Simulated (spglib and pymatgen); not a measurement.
Nd2CdCu2 structure problem

The cell below is in an arbitrary setting: basis, origin, orientation and order of atoms are not standard.

```
CELL_PARAMETERS angstrom
     -5.24816    -5.59833     0.20936
      3.77416    -3.27687     6.98485
      2.48255     8.21325     0.38688
ATOMIC_POSITIONS crystal
  Cd 0.42905 0.16069 0.43420
  Cd 0.42905 0.66069 0.93420
  Cu 0.92905 0.04305 0.31656
  Cu 0.16433 0.77833 0.05184
  Cu 0.69377 0.54305 0.81656
  Cu 0.92905 0.27833 0.55184
  Nd 0.07731 0.98482 0.75833
  Nd 0.42905 0.83656 0.61007
  Nd 0.78079 0.33656 0.11007
  Nd 0.42905 0.48482 0.25833
```

Question: What is the symmetry of this crystal? Give space group, standard cell and sites.

Answer: Tetragonal, point group 4/mmm, Pearson symbol tP10; the primitive cell holds 10 atoms. Sites, in one of the equivalent choices of origin:

Space group P4/mbm (No. 127); a = 7.676 Å, b = 7.676 Å, c = 3.853 Å, α = 90.00°, β = 90.00°, γ = 90.00°

```tsv
atom	site	symmetry	x	y	z
Nd	4g	m.2m	0.3241	0.1759	0.0000
Cd	2b	4/m..	0.5000	0.5000	0.5000
Cu	4h	m.2m	0.1176	0.3824	0.5000
```

Structure: Materials Project mp-1080722, relaxed with DFT. Analysis: spglib and pymatgen, 0.01 Å.
